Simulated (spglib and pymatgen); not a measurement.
**Na4GeO4 structure problem**

```
Na4GeO4
1.0
    5.65763     0.00000     0.00000
    2.11170     5.25527     0.00000
    2.73118     0.28736     8.09259
Na Ge O
8 2 8
Direct
  0.98160   0.23450   0.06380
  0.01840   0.76550   0.93620
  0.44740   0.73990   0.10370
  0.55260   0.26010   0.89630
  0.89230   0.77290   0.31990
  0.10770   0.22710   0.68010
  0.25890   0.74290   0.51300
  0.74110   0.25710   0.48700
  0.34290   0.22100   0.25520
  0.65710   0.77900   0.74480
  0.33660   0.97060   0.86230
  0.66340   0.02940   0.13770
  0.79650   0.52490   0.87600
  0.20350   0.47510   0.12400
  0.86080   0.97000   0.69540
  0.13920   0.03000   0.30460
  0.64800   0.65470   0.57140
  0.35200   0.34530   0.42860
```

Q: Compute the reciprocal basis b1, b2, b3 (a_i·b_j = 2π δ_ij).

A: rows in 1/Å:
```
 1.1106  -0.4463  -0.3590
 0.0000   1.1956  -0.0425
 0.0000   0.0000   0.7764
```

Zone volume 1.031 Å⁻³.

Q: Reduce the Γ-centred 7×6×4 Monkhorst–Pack mesh by symmetry and time reversal: how many points are left?

A: 86 of 168.

The structure is the DFT-relaxed one (GGA, GGA+U or r2SCAN) of Materials Project entry mp-2970. By spglib and pymatgen, symprec 0.01 Å.
